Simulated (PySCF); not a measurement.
From computed data to an observable: oscillator strength and radiative lifetime

disilanyl(trifluoro)silane (F3H5Si3), SMILES F[Si](F)(F)[SiH2][SiH3].

Geometry optimised at PBE0-D3(BJ)/def2-SVP. Other conformers were not sampled.

TDA-M06-2X/def2-SVPD (PySCF 2.14.0) puts the first singlet state with f over 0.02 at 7.17 eV (vertical), with the transition dipole (0.931, -0.097, -0.129) in atomic units.

**Question.** Find the oscillator strength, the wavelength and the radiative lifetime that this transition would have in vacuum if emission retraced absorption.

**Answer.** 
|μ|² = 0.8928 au, so |μ| = 2.40 D. ΔE = 7.17/27.211 = 0.2635 hartree. f = (2/3) ΔE |μ|² = 0.157 (the program prints 0.157).
λ = 1239.84/7.17 = 173 nm; ν = 57830 cm⁻¹.
Einstein's coefficient A = 0.6670 ν² f s⁻¹ (ν in cm⁻¹) = 3.5e8 s⁻¹, so τ = 1/A = 2.9 ns. This state is S2; the lower singlet has f = 0.001. The figure is the radiative limit of this one transition; relaxation, internal conversion, crossing to triplets and a medium change what is measured.
